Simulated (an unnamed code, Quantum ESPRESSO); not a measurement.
# Mode couplings of HfCd in the Bh ordering in a second program, part 3 of 6

Each step names its level of theory.

So far, highest frequency, solved or plainly interpolated (cm⁻¹): step 4 (phonons and couplings with ph.x: Fermi–Dirac smearing of …) 145. The relaxed cell has a = 3.059, c = 5.333 Å (conventional setting).

The structure was built from a prototype and need not be the compound's stable phase.

### 5. Second program, ground state

Level of this step: DFT PBE, scalar-relativistic, plane waves, GBRV ultrasoft pseudopotentials (Quantum ESPRESSO).

ph.x needs a tightly converged ground state on the same k mesh; the cell is that of the step before.

pw.in reads:

```
&CONTROL
  calculation = 'scf'
  prefix      = 'x'
  outdir      = './tmp'
  pseudo_dir  = './pseudo'
  tprnfor     = .true.
  tstress     = .true.
/
&SYSTEM
  ibrav       = 4
  celldm(1)   = 5.78019125
  celldm(3)   = 1.74362199
  nat         = 2
  ntyp        = 2
  ecutwfc     = 25.0
  ecutrho     = 200.0
  occupations = 'smearing'
  smearing    = 'fd'
  degauss     = 0.00734986
  nbnd        = 22
/
&ELECTRONS
  conv_thr    = 1.0d-11
  mixing_beta = 0.5
/
ATOMIC_SPECIES
 Cd    112.4140  Cd.upf
 Hf    178.4900  Hf.upf
ATOMIC_POSITIONS crystal
 Cd     0.333333333   0.666666667   0.250000000
 Hf     0.666666667   0.333333333   0.750000000
K_POINTS automatic
 8 8 4 0 0 0
```

Launch:

```sh
$ OMP_NUM_THREADS=1 mpirun -n 4 pw.x -nk 4 -in pw.in > pw.x.log
```

Output:

```text
[banner, memory and clock lines left out]
Program PWSCF v.7.5

     G-vector sticks info

     bravais-lattice index     =            4
     lattice parameter (alat)  =       5.7802  a.u.
     unit-cell volume          =     291.6148 (a.u.)^3
     number of atoms/cell      =            2
     number of atomic types    =            2
     number of electrons       =        24.00
     number of Kohn-Sham states=           22
     kinetic-energy cutoff     =      25.0000  Ry
     charge density cutoff     =     200.0000  Ry
     scf convergence threshold =      1.0E-11
     mixing beta               =       0.5000
     number of iterations used =            8  plain     mixing
     Exchange-correlation= SLA  PW   PBE  PBE
                           (   1   4   3   4   0   0   0)

     celldm(1)=   5.780191  celldm(2)=   0.000000  celldm(3)=   1.743622
     celldm(4)=   0.000000  celldm(5)=   0.000000  celldm(6)=   0.000000

     crystal axes: (cart. coord. in units of alat)
               a(1) = (   1.000000   0.000000   0.000000 )
               a(2) = (  -0.500000   0.866025   0.000000 )
               a(3) = (   0.000000   0.000000   1.743622 )

     reciprocal axes: (cart. coord. in units 2 pi/alat)
               b(1) = (  1.000000  0.577350 -0.000000 )
               b(2) = (  0.000000  1.154701  0.000000 )
               b(3) = (  0.000000 -0.000000  0.573519 )

     PseudoPot. # 1 for Cd read from file:
     ./pseudo/Cd.upf
     Pseudo is Ultrasoft + core correction, Zval = 12.0
     Using radial grid of  889 points,  6 beta functions with:
                l(1) =   0
                l(2) =   0
                l(3) =   1
                l(4) =   1
                l(5) =   2
                l(6) =   2
     Q(r) pseudized with  6 coefficients,  rinner =    1.000   1.000   1.000
                                                       1.000   1.000

     PseudoPot. # 2 for Hf read from file:
     ./pseudo/Hf.upf
     Pseudo is Ultrasoft + core correction, Zval = 12.0
     Using radial grid of  921 points,  8 beta functions with:
                l(1) =   0
                l(2) =   0
                l(3) =   0
                l(4) =   1
                l(5) =   1
                l(6) =   2
                l(7) =   2
                l(8) =   3
     Q(r) pseudized with  6 coefficients,  rinner =    1.200   1.200   1.200
                                                       1.200   1.200   1.200
                                                       1.200

     atomic species   valence    mass     pseudopotential
     Cd               12.00   112.41400     Cd( 1.00)
     Hf               12.00   178.49000     Hf( 1.00)

     12 Sym. Ops. (no inversion) found ( 6 have fractional translation)

   Cartesian axes

     site n.     atom                  positions (alat units)
         1        Cd     tau(   1) = (  -0.0000000   0.5773503   0.4359055  )
         2        Hf     tau(   2) = (   0.5000000   0.2886751   1.3077165  )

     number of k points=    30  Fermi-Dirac smearing, width (Ry)=  0.0073
                       cart. coord. in units 2pi/alat
        k(    1) = (   0.0000000   0.0000000   0.0000000), wk =   0.0078125
        k(    2) = (   0.0000000   0.0000000   0.1433797), wk =   0.0156250
        k(    3) = (   0.0000000   0.0000000  -0.2867594), wk =   0.0078125
        k(    4) = (   0.0000000   0.1443376   0.0000000), wk =   0.0468750
        k(    5) = (   0.0000000   0.1443376   0.1433797), wk =   0.0937500
        k(    6) = (   0.0000000   0.1443376  -0.2867594), wk =   0.0468750
        k(    7) = (   0.0000000   0.2886751   0.0000000), wk =   0.0468750
        k(    8) = (   0.0000000   0.2886751   0.1433797), wk =   0.0937500
        k(    9) = (   0.0000000   0.2886751  -0.2867594), wk =   0.0468750
        k(   10) = (   0.0000000   0.4330127   0.0000000), wk =   0.0468750
        k(   11) = (   0.0000000   0.4330127   0.1433797), wk =   0.0937500
        k(   12) = (   0.0000000   0.4330127  -0.2867594), wk =   0.0468750
        k(   13) = (   0.0000000  -0.5773503   0.0000000), wk =   0.0234375
        k(   14) = (   0.0000000  -0.5773503   0.1433797), wk =   0.0468750
        k(   15) = (   0.0000000  -0.5773503  -0.2867594), wk =   0.0234375
        k(   16) = (   0.1250000   0.2165064   0.0000000), wk =   0.0468750
[...]
k(   23) = (   0.1250000   0.5051815   0.1433797), wk =   0.1875000
        k(   24) = (   0.1250000   0.5051815  -0.2867594), wk =   0.0937500
        k(   25) = (   0.2500000   0.4330127   0.0000000), wk =   0.0468750
        k(   26) = (   0.2500000   0.4330127   0.1433797), wk =   0.0937500
        k(   27) = (   0.2500000   0.4330127  -0.2867594), wk =   0.0468750
        k(   28) = (   0.2500000   0.5773503   0.0000000), wk =   0.0468750
        k(   29) = (   0.2500000   0.5773503   0.1433797), wk =   0.0937500
        k(   30) = (   0.2500000   0.5773503  -0.2867594), wk =   0.0468750

     Dense  grid:    13887 G-vectors     FFT dimensions: (  25,  25,  48)

     Smooth grid:     4923 G-vectors     FFT dimensions: (  20,  20,  36)

     Check: negative core charge=   -0.000009

     Initial potential from superposition of free atoms

     starting charge      21.5000, renormalised to      24.0000

     negative rho (up, down):  1.457E-01 0.000E+00
     Starting wfcs are   22 randomized atomic wfcs

     Self-consistent Calculation

     iteration #  1     ecut=    25.00 Ry     beta= 0.50
     Davidson diagonalization with overlap
     ethr =  1.00E-02,  avg # of iterations =  5.1

     negative rho (up, down):  1.279E-01 0.000E+00

     total energy              =    -267.59334857 Ry
     estimated scf accuracy    <      11.54187770 Ry

     iteration #  2     ecut=    25.00 Ry     beta= 0.50
     Davidson diagonalization with overlap
     ethr =  1.00E-02,  avg # of iterations =  3.2

     negative rho (up, down):  1.304E-01 0.000E+00

     total energy              =    -272.52078260 Ry
     estimated scf accuracy    <      12.55301606 Ry

     iteration #  3     ecut=    25.00 Ry     beta= 0.50
     Davidson diagonalization with overlap
     ethr =  1.00E-02,  avg # of iterations =  2.6

     negative rho (up, down):  1.315E-01 0.000E+00

     total energy              =    -273.62636632 Ry
     estimated scf accuracy    <       0.60832938 Ry

     iteration #  4     ecut=    25.00 Ry     beta= 0.50
     Davidson diagonalization with overlap
     ethr =  2.53E-03,  avg # of iterations =  2.5

     negative rho (up, down):  1.315E-01 0.000E+00

[...]
estimated scf accuracy    <       0.00000777 Ry

     iteration #  9     ecut=    25.00 Ry     beta= 0.50
     Davidson diagonalization with overlap
     ethr =  3.24E-08,  avg # of iterations =  1.9

     negative rho (up, down):  1.312E-01 0.000E+00

     total energy              =    -273.66418023 Ry
     estimated scf accuracy    <       0.00000002 Ry

     iteration # 10     ecut=    25.00 Ry     beta= 0.50
     Davidson diagonalization with overlap
     ethr =  7.75E-11,  avg # of iterations =  5.5

     negative rho (up, down):  1.312E-01 0.000E+00

     total energy              =    -273.66418031 Ry
     estimated scf accuracy    <          4.4E-09 Ry

     iteration # 11     ecut=    25.00 Ry     beta= 0.50
     Davidson diagonalization with overlap
     ethr =  1.82E-11,  avg # of iterations =  1.5

     negative rho (up, down):  1.312E-01 0.000E+00

     total energy              =    -273.66418032 Ry
     estimated scf accuracy    <          2.9E-11 Ry

     iteration # 12     ecut=    25.00 Ry     beta= 0.50
     Davidson diagonalization with overlap
     ethr =  1.19E-13,  avg # of iterations =  5.4

     negative rho (up, down):  1.312E-01 0.000E+00

     End of self-consistent calculation

          k = 0.0000 0.0000 0.0000 (   599 PWs)   bands (ev):

   -48.5664 -17.3593 -16.7528 -16.7528   4.1657   4.5544   4.5544   5.1081
     5.1081   5.2104  10.1162  11.9294  15.0827  15.0827  17.9426  17.9970
    17.9970  25.4093  26.0812  28.1151  28.3764  28.3764

          k = 0.0000 0.0000 0.1434 (   622 PWs)   bands (ev):

   -48.5665 -17.3622 -16.7535 -16.7535   4.1685   4.5498   4.5498   5.0992
     5.0992   5.6640   8.8664  12.2989  15.1121  15.1121  17.9730  17.9730
    19.0733  25.0702  25.5582  28.0281  28.0281  28.3088

          k = 0.0000 0.0000-0.2868 (   604 PWs)   bands (ev):

   -48.5664 -17.3641 -16.7531 -16.7531   4.1740   4.5513   4.5513   5.1023
     5.1023   6.6973   7.3036  12.4511  15.1441  15.1441  17.9505  17.9505
    20.4677  24.5371  25.3232  27.3221  27.7557  27.7557

          k = 0.0000 0.1443 0.0000 (   624 PWs)   bands (ev):

   -48.5573 -17.3418 -16.8832 -16.7829   4.2688   4.5108   4.6682   4.9805
     5.0774   5.6115  10.6001  11.9973  14.5167  15.5810  17.8180  17.8832
    17.9606  24.8535  26.6234  26.6454  26.8431  28.4231

          k = 0.0000 0.1443 0.1434 (   624 PWs)   bands (ev):

   -48.5572 -17.3433 -16.8835 -16.7829   4.2781   4.5110   4.6675   4.9495
     5.0788   6.0607   9.2955  12.5874  14.5451  15.6129  17.0989  17.7576
    19.7471  24.9061  25.7348  26.7348  26.9067  28.0289

          k = 0.0000 0.1443-0.2868 (   626 PWs)   bands (ev):

   -48.5572 -17.3452 -16.8836 -16.7831   4.2828   4.5122   4.6653   4.9330
     5.0797   6.9303   7.9083  12.8420  14.5770  15.6469  16.8599  17.6942
    21.5662  24.2811  25.2314  26.4960  27.1627  27.2584

          k = 0.0000 0.2887 0.0000 (   622 PWs)   bands (ev):

   -48.5348 -17.2967 -17.1867 -16.8530   4.2142   4.6616   4.7102   4.9690
     5.0215   6.8201  11.6495  12.0317  13.8429  16.9940  17.4291  17.8459
    17.9645  21.1442  24.4515  25.7857  27.4473  28.8061

          k = 0.0000 0.2887 0.1434 (   622 PWs)   bands (ev):

   -48.5348 -17.2978 -17.1863 -16.8533   4.2173   4.6436   4.7025   4.9677
     5.0261   7.1894  10.3473  12.9026  13.9810  16.2483  17.0105  17.3002
    19.5963  22.2978  24.8837  25.0819  27.0907  28.1726

          k = 0.0000 0.2887-0.2868 (   632 PWs)   bands (ev):

[...]
20.9930  23.2391  23.9854  25.9932  26.4216  26.8416

          k = 0.0000 0.4330 0.0000 (   608 PWs)   bands (ev):

[...]
18.9855  19.4118  22.8074  24.5976  26.0371  27.0113

          k = 0.0000 0.4330 0.1434 (   619 PWs)   bands (ev):

[...]
19.0463  21.7943  23.5634  23.6049  25.5515  27.2840

          k = 0.0000 0.4330-0.2868 (   616 PWs)   bands (ev):

[...]
19.0873  22.0394  24.2115  24.8231  25.3058  26.6440

          k = 0.0000-0.5774 0.0000 (   604 PWs)   bands (ev):

[...]
19.3775  20.3782  21.9282  23.4910  24.3454  26.0083

          k = 0.0000-0.5774 0.1434 (   606 PWs)   bands (ev):

[...]
20.3814  21.6390  22.8653  23.5775  23.9933  26.0150

          k = 0.0000-0.5774-0.2868 (   636 PWs)   bands (ev):

[...]
20.3804  22.5170  23.5015  24.0411  24.3691  26.0564

          k = 0.1250 0.2165 0.0000 (   621 PWs)   bands (ev):

[...]
18.0805  22.8096  23.2885  26.7841  28.1922  28.8998

          k = 0.1250 0.2165 0.1434 (   620 PWs)   bands (ev):

[...]
k = 0.1250 0.2165-0.2868 (   624 PWs)   bands (ev):

[...]
k = 0.1250 0.3608 0.0000 (   616 PWs)   bands (ev):

[...]
k = 0.1250 0.3608 0.1434 (   619 PWs)   bands (ev):

[...]
k = 0.1250 0.3608-0.2868 (   616 PWs)   bands (ev):

[...]
k = 0.1250 0.5052 0.0000 (   613 PWs)   bands (ev):

[...]
k = 0.1250 0.5052 0.1434 (   609 PWs)   bands (ev):

[...]
k = 0.1250 0.5052-0.2868 (   608 PWs)   bands (ev):

[...]
k = 0.2500 0.4330 0.0000 (   609 PWs)   bands (ev):

[...]
k = 0.2500 0.4330 0.1434 (   611 PWs)   bands (ev):

[...]
19.0324  21.2423  22.5938  23.3168  24.7912  26.6204

          k = 0.2500 0.4330-0.2868 (   608 PWs)   bands (ev):

   -48.5029 -17.4373 -17.2328 -17.1184   4.4223   4.4490   4.7462   4.8019
     5.1111  10.2566  12.1531  12.9428  14.0773  14.7574  15.3147  19.2161
    19.7954  20.0369  22.0735  23.3871  25.4150  26.4023

          k = 0.2500 0.5774 0.0000 (   602 PWs)   bands (ev):

   -48.4962 -17.4439 -17.2192 -17.2189   4.4543   4.5001   4.7081   4.9296
     4.9643  11.7788  12.5155  12.6329  13.2983  14.4365  16.5028  17.0320
    19.6527  21.1631  22.1800  23.9098  24.3486  25.8003

          k = 0.2500 0.5774 0.1434 (   611 PWs)   bands (ev):

   -48.4963 -17.4438 -17.2193 -17.2192   4.4512   4.4948   4.6993   4.9401
     4.9465  11.8677  12.0524  13.0825  13.5596  14.0880  17.0099  17.5441
    18.2949  20.7889  21.9760  23.6563  25.1957  26.1124

          k = 0.2500 0.5774-0.2868 (   608 PWs)   bands (ev):

   -48.4963 -17.4435 -17.2194 -17.2190   4.4630   4.4696   4.7055   4.9320
     4.9489  11.5921  12.4684  12.7711  13.7000  14.9721  15.4960  17.9984
    19.5829  20.3059  20.7247  22.5748  26.6642  27.1903

     the Fermi energy is    13.3294 ev

!    total energy              =    -273.66418032 Ry
     estimated scf accuracy    <          9.2E-13 Ry
     smearing contrib. (-TS)   =      -0.00305502 Ry
     internal energy E=F+TS    =    -273.66112530 Ry

     The total energy is F=E-TS. E is the sum of the following terms:
     one-electron contribution =     -34.94063239 Ry
     hartree contribution      =      34.32801355 Ry
     xc contribution           =    -115.11096293 Ry
     ewald contribution        =    -157.93754352 Ry

     convergence has been achieved in  12 iterations

     negative rho (up, down):  1.312E-01 0.000E+00

     Forces acting on atoms (cartesian axes, Ry/au):

     atom    1 type  1   force =     0.00000000    0.00000000    0.00000000
     atom    2 type  2   force =     0.00000000    0.00000000    0.00000000

     Total force =     0.000000     Total SCF correction =     0.000000

     Computing stress (Cartesian axis) and pressure

     negative rho (up, down):  1.312E-01 0.000E+00
          total   stress  (Ry/bohr**3)                   (kbar)     P=      -44.71
  -0.00029598  -0.00000000   0.00000000          -43.54       -0.00        0.00
  -0.00000000  -0.00029598   0.00000000           -0.00      -43.54        0.00
   0.00000000   0.00000000  -0.00031981            0.00        0.00      -47.04

     XML data file, charge density, pseudopotentials, collected wavefunctions
```

Numbers from this step:

```yaml
pressure: -4.471 GPa
```

With these potentials, mesh and smearing the cell is at -4.5 GPa; at this low cutoff most of that is Pulay stress.

(Part 3 of 6 ends here.)

[Logs are printed without paths, hosts, clocks, repeated set-up lines and the standing remarks that a program may print on its own settings, such as how far it seeks lower states.]

[Hosts, paths, dates, database ids (printed as entryN), source tags and the programs' standing remarks are cut or masked in the printed files.]
